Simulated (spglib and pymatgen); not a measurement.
Simulated powder pattern, Cu Kα, λ = 1.54184 Å (kinematic, ideal powder, no thermal factors, no anomalous dispersion; the 14 strongest lines at most, above 1 %, up to 2θ = 90°):

| 2θ (°) | I/Imax (%) |
|---|---|
| 22.77 | 9.5 |
| 26.62 | 11 |
| 33.17 | 30 |
| 33.50 | 100 |
| 34.12 | 34 |
| 38.69 | 16 |
| 39.44 | 37 |
| 41.04 | 51 |
| 43.64 | 8.5 |
| 53.12 | 19 |
| 56.44 | 10 |
| 65.86 | 14 |
| 67.76 | 13 |
| 72.62 | 9.0 |

Q: Which structure gives this pattern?
(A) Ti2Co3Sn2, R3m, hexagonal axes (No. 160), a = b = 4.2334 Å, c = 20.5289 Å, α = β = 90.00°, γ = 120.00°
(B) Dy2Ni2Sn, Immm (No. 71), a = 4.2558 Å, b = 5.6008 Å, c = 8.2229 Å, α = β = γ = 90.00°
(C) DyCoSn, Pnma (No. 62), a = 7.3420 Å, b = 4.5692 Å, c = 7.5265 Å, α = β = γ = 90.00°
(D) DySnGe, Cmcm (No. 63), a = 4.2215 Å, b = 16.6924 Å, c = 4.0274 Å, α = β = γ = 90.00°

A: C, DyCoSn, Pnma (No. 62), a = 7.3420 Å, b = 4.5692 Å, c = 7.5265 Å, α = β = γ = 90.00°

Other candidates: DySnGe, DFT-relaxed, Materials Project mp-1080405; Ti2Co3Sn2, DFT-relaxed, Materials Project mp-1217124; Dy2Ni2Sn, DFT-relaxed, Materials Project mp-1207036.

The structure is the DFT-relaxed one (GGA, GGA+U or r2SCAN) of Materials Project entry mp-22228. Worked out with spglib and pymatgen to 0.01 Å.
